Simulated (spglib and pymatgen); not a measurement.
Simulated powder pattern, Cu Kα, λ = 1.54184 Å (kinematic, ideal powder, no thermal factors, no anomalous dispersion; the 14 strongest lines at most, above 1 %, up to 2θ = 90°):

```tsv
2θ (°)	I/Imax (%)
25.60	25
27.91	39
29.86	21
30.53	82
32.91	44
33.28	53
33.37	74
33.64	100
34.00	33
34.67	31
37.07	39
38.77	19
55.06	23
56.27	20
```

**Question.** Which structure gives this pattern?
A) Ca4MgAl3, Pbcm (No. 57), a = 6.1750 Å, b = 24.2530 Å, c = 5.8565 Å, α = β = γ = 90.00°
B) SrCaAl4, F-43m (No. 216), a = b = c = 8.1352 Å, α = β = γ = 90.00°
C) CaErAl4, F-43m (No. 216), a = b = c = 7.9050 Å, α = β = γ = 90.00°
D) CaMgCd, Amm2 (No. 38), a = 9.6433 Å, b = 6.1684 Å, c = 10.5242 Å, α = β = γ = 90.00°

**Answer.** A, Ca4MgAl3, Pbcm (No. 57), a = 6.1750 Å, b = 24.2530 Å, c = 5.8565 Å, α = β = γ = 90.00°

Other candidates: CaErAl4, DFT-relaxed, Materials Project mp-1227226; CaMgCd, DFT-relaxed, Materials Project mp-1227127; SrCaAl4, DFT-relaxed, Materials Project mp-1218345.

Coordinates from mp-640340 of the Materials Project (computed, not measured). By spglib and pymatgen, symprec 0.01 Å.
